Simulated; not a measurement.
**2H-YCl2 monolayer in a perpendicular field**

Wanted: the out-of-plane response of the 2H-YCl2 monolayer. A positive field points along +c.

Program: an electronic-structure code. Level of theory: plane-wave DFT, PBE-D3(BJ), built-in PAW. Results are calculated unless marked as measured.

Most raw output is cut from this account.

## 1. The starting structure

The cell holds 3 atoms: 2 Cl and 1 Y. Cell: a = 3.745 Å, b = 3.745 Å, c = 38.398 Å, α = 90.0°, β = 90.0°, γ = 120.0°. Vacuum lies along c.

## 2. Relaxing the slab

The starting cell is a guess, so the in-plane lattice and the atoms are relaxed first, with the slab cut off from its images along the normal.

File input.yaml:

```yaml
crystal:
  lattice:
    - [3.74484, 0.0, 0.0]
    - [-1.87242, 3.2431265731, 0.0]
    - [0.0, 0.0, 38.3983326639]
  atoms:
    - { symbol: Cl, position: [0.3333333333, 0.6666666667, 0.4518425358] }
    - { symbol: "Y", position: [0.0, 0.0, 0.5], spin: 1.0 }
    - { symbol: Cl, position: [0.3333333333, 0.6666666667, 0.5481574642] }
  periodic: [true, true, false]
magnetization:
  spin_polarized: true
kpoints:
  mp_grid: { grid: [12, 12, 1] }
hamiltonian:
  xc: pbe
  dispersion: d3bj
scf:
  occupations: { method: fermi_dirac, width: 0.05 }
  convergence: { dr2_threshold: 1.0e-09 }
relax:
  f_tol: 0.004
  max_steps: 90
  cell: {}
output:
  write_potential: true
  write_density: true
  volumetric_format: npy
```

Started as:

```console
> dft run input.yaml --threads 2 --pin off --max-ram 3072MiB --backend cpu --events-out ev --progress --plain --runs-dir out
```

The job ended after 4.6 min (2 threads of Intel Xeon at 2.50GHz (Skylake/Cascade Lake), shared host; peak memory 0.82 GiB).

Relaxation path:

```csv
step,energy less that of the first step (eV),largest force component (eV/Å),volume (Å³)
1,0.0000,0.8739,466.35
2,-0.1066,0.4321,464.36
3,-0.1358,0.0497,458.95
4,-0.1377,0.0129,455.51
5,-0.1380,0.0008,453.39
6*,-0.1379,0.0008,453.39
```

Relaxation steps marked * repeat the geometry before them on a plane-wave basis chosen anew for their cell, so energy and pressure can jump there.

Forces are held to the 12 operations that the run works with; a distortion that breaks them can't arise in this run.

```csv
cell as run,before,after,change
a (Å),3.745,3.692,-1.4 %
b (Å),3.745,3.692,-1.4 %
```

The atoms that moved most (Å, along periodic axes as changes of fractional coordinates times the final cell, across vacuum about the mean position):

```csv
atom,dx,dy,dz,length
Cl1,0.000,0.000,0.123,0.123
Cl3,0.000,0.000,-0.123,0.123
```

The relaxed structure:

```xyz
3
Lattice="3.6924 0.0000 0.0000 -1.8462 3.1977 0.0000 0.0000 0.0000 38.3983" Properties=species:S:1:pos:R:3
Cl    0.0000    2.1318   17.4732
Y     0.0000    0.0000   19.1992
Cl    0.0000    2.1318   20.9252
```

This step gave:

| Quantity | Value |
| --- | --- |
| energy at zero smearing | -6014.2752 eV |
| total moment | 0.9984 μB |
| site moments | 0.02985, 0.3388, 0.02985 μB |

Site moment by atom:

```csv
atom,site moment (μB)
Cl1,0.030
Y2,0.339
Cl3,0.030
```

The lattice constant a goes from 3.745 to 3.692 Å.

## 3. Atoms held, field 0

A sawtooth potential applies the field, turning back in the middle of the vacuum. With the dipole correction the typed value is the field outside the slab. The induced dipole is small, so the SCF threshold is tight.

The cell differs from the one that the last finished run ended in (c 38.398 → 21.452 Å).

File input.yaml:

```yaml
crystal:
  lattice:
    - [3.6924414332, 0.0, 0.0]
    - [-1.8462207166, 3.1977480831, 0.0]
    - [0.0, 0.0, 21.4520175122]
  atoms:
    - { symbol: Cl, position: [0.3333333333, 0.6666666667, 0.419540959], spin: 0.03 }
    - { symbol: "Y", position: [0.0, 0.0, 0.5], spin: 0.34 }
    - { symbol: Cl, position: [0.3333333333, 0.6666666667, 0.580459041], spin: 0.03 }
magnetization:
  spin_polarized: true
kpoints:
  mp_grid: { grid: [12, 12, 1] }
  band_path:
    path: [[0, 0, 0], [0.5, 0, 0], [0.33333333, 0.33333333, 0], [0, 0, 0]]
    npoints: 16
hamiltonian:
  xc: pbe
  dispersion: d3bj
scf:
  occupations: { method: fermi_dirac, width: 0.02585 }
  convergence: { dr2_threshold: 1.0e-10 }
efield:
  axis: 3
  dipole_correction: true
  ramp_position: 0.97
  ramp_width: 0.06
  amplitude: 0
output:
  dos: { projected: true, e_range: [-6, 5] }
  write_potential: true
  write_density: true
  volumetric_format: npy
  elf: true
```

It took 56 s on 2 threads; peak memory 0.56 GiB.

This step gave:

| Quantity | Value |
| --- | --- |
| total moment | 1.0000 μB |
| site moments | 0.02994, 0.3393, 0.02994 μB |
| dipole along the normal | 5.23e-8 e·Å |
| gap along the path | 0.4043 eV |
| ionisation energy, upper face | 4.146 eV |
| electron affinity, upper face | 3.741 eV |
| gap, the smaller of path and mesh | 0.4043 eV |

Running mean over a fixed 2.5 Å (it still follows the layers) of the planar mean; the ramp of the sawtooth is left out. The electron's electrostatic potential energy less the Fermi level by z:

```csv
z (Å),electron's electrostatic potential energy less the Fermi level (eV)
3.0,3.96
3.5,3.96
4.0,3.96
4.5,3.96
5.0,3.96
5.5,3.96
6.0,3.95
6.5,3.89
7.0,3.58
7.5,2.24
8.0,0.0884
8.5,-1.76
9.0,-3.85
9.5,-6.82
10.0,-8.70
10.5,-8.53
11.0,-8.58
11.5,-8.62
12.0,-6.54
12.5,-3.59
13.0,-1.60
13.5,0.296
14.0,2.43
14.5,3.63
15.0,3.90
15.5,3.95
16.0,3.96
16.5,3.96
17.0,3.96
17.5,3.96
18.0,3.96
```

The density of states has structure finer than the step of the table below, so its rows give means over 0.25 eV, whole bins alone (the curve runs from -6 to 1.97 eV). Peaks (eV: height): total -5.940: 11.6, -5.310: 9.08, -4.870: 22.1, -4.790: 17.2, -0.730: 3.39, 0.530: 3.51, 1.360: 3.64; up -5.920: 6.57, -5.310: 4.67, -4.870: 11.0, -0.730: 3.39, 1.360: 3.64; down -5.940: 5.31, -5.810: 7.06, -5.260: 4.65, -4.870: 11.1, -4.790: 14.0, 0.530: 3.51.

Density of states against energy, zero at the Fermi level of the run, which the smearing sets inside the gap; means over each step; values in states/eV a cell:

```csv
energy (eV),total,up,down
-5.75,4.08,1.19,2.88
-5.50,2.90,1.65,1.25
-5.25,6.90,3.31,3.59
-5.00,7.78,4.64,3.15
-4.75,9.77,3.82,5.94
-4.50,0.123,3.5e-4,0.122
-4.25,0,0,0
-4.00,0,0,0
-3.75,0,0,0
-3.50,0,0,0
-3.25,0,0,0
-3.00,0,0,0
-2.75,0,0,0
-2.50,0,0,0
-2.25,0,0,0
-2.00,0,0,0
-1.75,0,0,0
-1.50,0,0,0
-1.25,0,0,0
-1.00,0.454,0.454,0
-0.75,2.15,2.15,0
-0.50,1.06,1.06,0
-0.25,0.373,0.373,0
0.00,0,0,0
0.25,0.838,0,0.838
0.50,1.94,0,1.94
0.75,1.11,0,1.11
1.00,0.200,0,0.200
1.25,0.357,0.357,0
1.50,1.12,1.12,0
1.75,0.975,0.975,0
```

Projected DOS per atom over height of the atomic layer and energy from the Fermi level. Layers: Cl Y Cl from below.

Ten even steps from '0' (0.00 states/eV) to '9' (3.90 states/eV), each cell a mean:
```
020
010
000
020
030
000
010
040
000
000
000
000
000
000
000
000
000
000
909
717
505
616
```
Columns: height of the atomic layer (Å) from 9 to 12.5; rows upwards: energy from the Fermi level (eV) from -5.96 to 1.96.

Projected DOS per atom, spin up over height of the atomic layer and energy from the Fermi level. Layers: Cl Y Cl from below.

Values in states/eV, 22 rows by 3 columns, each cell a mean:
```
0.07 0.77 0.07
0.07 0.68 0.07
0.00 0.00 0.00
0.00 0.00 0.00
0.00 0.00 0.00
0.00 0.01 0.00
0.05 0.56 0.05
0.09 1.56 0.09
0.01 0.16 0.01
0.00 0.00 0.00
0.00 0.00 0.00
0.00 0.00 0.00
0.00 0.00 0.00
0.00 0.00 0.00
0.00 0.00 0.00
0.00 0.00 0.00
0.00 0.00 0.00
0.00 0.00 0.00
1.72 0.17 1.72
1.49 0.25 1.49
1.09 0.23 1.09
1.06 0.33 1.06
```
Columns: height of the atomic layer (Å) from 9 to 12.5; rows upwards: energy from the Fermi level (eV) from -5.96 to 1.96.

Projected DOS per atom, spin down over height of the atomic layer and energy from the Fermi level. Layers: Cl Y Cl from below.

Ten even steps from '_' (0.00 states/eV) to '@' (2.18 states/eV), each cell a mean:
```
______
______
______
__==__
__**__
______
______
______
______
______
______
______
______
______
______
______
______
______
@@__@@
**..**
==__==
++..++
```
Columns: height of the atomic layer (Å) from 9 to 12.5; rows upwards: energy from the Fermi level (eV) from -5.96 to 1.96.

Deep bands are left out, so band numbers here count from the lowest band kept and differ from the log's. The electronic bands at the labelled points (eV, zero at the Fermi level of the run, which the smearing sets inside the gap; # counts the bands kept):

```csv
point,up #7,up #8,up #9,up #10,down #7,down #8,down #9,down #10
Γ,-0.19,1.36,1.36,1.38,0.86,1.89,2.04,2.04
halfway,-0.68,1.77,2.11,2.21,0.49,2.32,2.44,2.78
M,-0.95,2.44,3.03,3.47,0.22,2.74,3.61,3.66
halfway,-0.65,2.52,2.85,3.34,0.59,3.14,3.21,3.54
K,-0.28,2.09,2.93,3.12,1.10,2.73,3.19,3.57
halfway,-0.70,1.61,2.44,2.65,0.53,2.14,2.66,3.20
Γ,-0.19,1.36,1.36,1.38,0.86,1.89,2.04,2.04
```

Spin density in the ca plane at fractional y = 0.667, with atoms of Cl within 0.2 Å of it.

Ten even steps from '0' (-0.003 e/Å³) to '9' (0.078 e/Å³), each cell a mean:
```
00000000000000000000012589521000000000000000
00000000000000000000012599521000000000000000
00000000000000000000012488421000000000000000
00000000000000000000001355310000000000000000
00000000000000000011000122100011000000000000
00000000000000000111000001000011100000000000
00000000000000000111000000000012100000000000
00000000000000000011000011000011100000000000
00000000000000000001000123100010000000000000
00000000000000000000001356310000000000000000
```
Columns run along c (16.0 Å, from fractional 0.09 to 0.83 of the cell), rows up along a (3.7 Å). Atoms in or near the plane, at fractional coordinates: Cl at (0.42, 0.33), Cl at (0.58, 0.33).

Valence density in the ca plane at fractional y = 0.667, with atoms of Cl within 0.2 Å of it. It is the smooth field of the valence electrons, not physical close to the nuclei.

Values in e/Å³, 6 rows by 16 columns, each cell a mean:
```
0.0 0.0 0.0 0.0 0.0 0.0 0.0 0.1 0.2 0.3 0.1 0.0 0.0 0.0 0.0 0.0
0.0 0.0 0.0 0.0 0.0 0.0 0.0 0.1 0.2 0.2 0.1 0.1 0.0 0.0 0.0 0.0
0.0 0.0 0.0 0.0 0.0 0.0 0.3 0.9 0.3 0.2 0.8 0.5 0.0 0.0 0.0 0.0
0.0 0.0 0.0 0.0 0.0 0.0 0.9 1.2 0.5 0.3 1.2 1.1 0.1 0.0 0.0 0.0
0.0 0.0 0.0 0.0 0.0 0.0 0.7 1.4 0.4 0.3 1.3 1.0 0.0 0.0 0.0 0.0
0.0 0.0 0.0 0.0 0.0 0.0 0.2 0.5 0.2 0.2 0.5 0.3 0.0 0.0 0.0 0.0
```
Columns run along c (16.0 Å, from fractional 0.09 to 0.83 of the cell), rows up along a (3.7 Å). Atoms in or near the plane, at fractional coordinates: Cl at (0.42, 0.33), Cl at (0.58, 0.33).

ELF in the ca plane at fractional y = 0.667, with atoms of Cl within 0.2 Å of it. It is the smooth field of the valence electrons, not physical close to the nuclei.

Values, 6 rows by 16 columns, each cell a mean:
```
0.00 0.00 0.00 0.00 0.00 0.01 0.08 0.14 0.18 0.25 0.12 0.10 0.01 0.00 0.00 0.00
0.00 0.00 0.00 0.00 0.00 0.03 0.22 0.33 0.16 0.20 0.28 0.27 0.05 0.00 0.00 0.00
0.00 0.00 0.00 0.00 0.01 0.20 0.73 0.83 0.35 0.23 0.80 0.78 0.30 0.02 0.00 0.00
0.00 0.00 0.00 0.00 0.02 0.33 0.85 0.62 0.56 0.41 0.65 0.83 0.47 0.04 0.00 0.00
0.00 0.00 0.00 0.00 0.02 0.31 0.83 0.74 0.52 0.37 0.75 0.84 0.44 0.03 0.00 0.00
0.00 0.00 0.00 0.00 0.00 0.13 0.61 0.76 0.25 0.17 0.70 0.69 0.21 0.01 0.00 0.00
```
Columns run along c (16.0 Å, from fractional 0.09 to 0.83 of the cell), rows up along a (3.7 Å). Atoms in or near the plane, at fractional coordinates: Cl at (0.42, 0.33), Cl at (0.58, 0.33).

The gap is 0.40 eV, with the valence edge 4.15 eV and the conduction edge 3.74 eV under the upper vacuum level.

## 4. Single point, field 0.1 V/Å

input.yaml: that of step 3 with these lines changed.

```diff
@@ -25,7 +25,6 @@
   dipole_correction: true
-  ramp_position: 0.97
-  ramp_width: 0.06
-  amplitude: 0
+  ramp_position: 0.9403
+  ramp_width: 0.1193
+  amplitude: 0.1
 output:
-  dos: { projected: true, e_range: [-6, 5] }
   write_potential: true
@@ -33,2 +32 @@
   volumetric_format: npy
-  elf: true
```

It took 49 s on 2 threads; peak memory 0.57 GiB; 70 s of CPU time.

The dipole is 0.0297 e·Å, and the gap 0.404 eV.

## 5. Single point, field -0.1 V/Å

input.yaml: that of step 4 with these lines changed.

```diff
@@ -27,3 +27,3 @@
   ramp_width: 0.1193
-  amplitude: 0.1
+  amplitude: -0.1
 output:
```

It took 47 s on 2 threads; peak memory 0.57 GiB; 70 s of CPU time.

The dipole is -0.0297 e·Å, and the gap 0.404 eV.

## 6. Response, atoms held

This step: plane-wave DFT, PBE-D3(BJ), built-in PAW; response to a field along the normal, atoms held.

The dipoles give the slope, and the difference of two potentials shows where the field is screened.

This step gave:

- equivalent conductor thickness p/(ε₀AE): 4.544 Å
- distance between the outer atoms: 3.452 Å

Dipole of the cell against applied field:

```csv
applied field (V/Å),dipole of the cell (e·Å)
-0.1000,-0.0297
0.0000,5.2e-8
0.1000,0.0297
```

The total moment stays at 1.000 μB for applied field from -0.1 to 0.1 V/Å.

Local field over the applied field, running mean. From the potentials at -0.1 and 0.1 V/Å; running mean over 2.5 Å. Table of local field over applied field by z:

z (Å), local field over applied field and a bar from the least value:
```
     4.02      1.000 ##############################
     4.32      1.000 ##############################
     4.77      0.999 ##############################
     5.07      0.998 ##############################
     5.51      0.995 ##############################
     5.81      0.990 ##############################
     6.26      0.972 #############################
     6.55      0.948 ############################
     6.85      0.906 ###########################
     7.30      0.803 #######################
     7.60      0.714 ####################
     8.04      0.567 ##############
     8.34      0.469 ###########
     8.79      0.340 ######
     9.09      0.271 ###
     9.39      0.221 #
     9.83      0.185 
    10.13      0.181 
    10.58      0.185 
    10.88      0.185 
    11.32      0.181 
    11.62      0.185 
    12.07      0.221 #
    12.36      0.271 ###
    12.66      0.340 ######
    13.11      0.469 ###########
    13.41      0.567 ##############
    13.85      0.714 ####################
    14.15      0.803 #######################
    14.60      0.906 ###########################
    14.90      0.948 ############################
    15.20      0.972 #############################
    15.64      0.990 ##############################
    15.94      0.995 ##############################
    16.39      0.998 ##############################
    16.68      0.999 ##############################
    17.13      1.000 ##############################
    17.43      1.000 ##############################
```

Electrons, planar mean, per unit field. The induced electron density by z:

```csv
z (Å),induced electron density (e/Å³ per V/Å)
4.5,2.1e-6
5.0,6.4e-6
5.5,2.0e-5
6.0,6.4e-5
6.5,2.1e-4
7.0,6.2e-4
7.5,0.00170
8.0,0.00334
8.5,0.00267
9.0,9.2e-4
9.5,-2.3e-4
10.0,-6.3e-4
10.5,2.2e-4
11.0,-2.3e-4
11.5,7.2e-4
12.0,9.5e-5
12.5,-0.00105
13.0,-0.00287
13.5,-0.00321
14.0,-0.00155
14.5,-5.6e-4
15.0,-1.8e-4
15.5,-5.7e-5
16.0,-1.8e-5
16.5,-5.8e-6
17.0,-1.9e-6
```

By hand: between -0.1 and 0.1 V/Å the dipole changes by 0.05930 e·Å, a slope of 0.2965 e·Å²/V. A perfect conductor of thickness t has p = ε₀AEt, so t = 180.95 × 0.2965 / 11.807 = 4.54 Å (e/ε₀ = 180.95 V·Å, A in Å²).

The induced dipole is that of a conductor 4.54 Å thick.

## 7. What came out

| Quantity | Value |
| --- | --- |
| gap without field | 0.404 eV |
| ionisation energy, upper face | 4.15 eV |
| electron affinity, upper face | 3.74 eV |
| equivalent conductor thickness, atoms held | 4.54 Å |

In words: The induced dipole equals that of a perfect conductor 4.54 Å thick, while the outer atoms lie 3.45 Å apart; an out-of-plane ε follows only once a thickness t is chosen, by 1 − 1/ε = 4.54 Å / t. The gap stays within 0.01 eV of 0.40 eV over the fields run, up to 0.1 V/Å in size. Semilocal functionals give gaps that are too small, and excitons are not included. The magnetic order is the one reached from the typed start; other orders were not compared. Spin-orbit coupling is left out.

[Logs are printed without paths, hosts, clocks, repeated set-up lines and the standing remarks that a program may print on its own settings, such as how far it seeks lower states.]

[Hosts, paths, dates, database ids (printed as entryN), source tags and the programs' standing remarks are cut or masked in the printed files.]

[Maps of the electrostatic potential energy from the program leave out the sawtooth potential of an applied field or a dipole correction, so their vacuum need not be flat; planar profiles and work functions include it.]
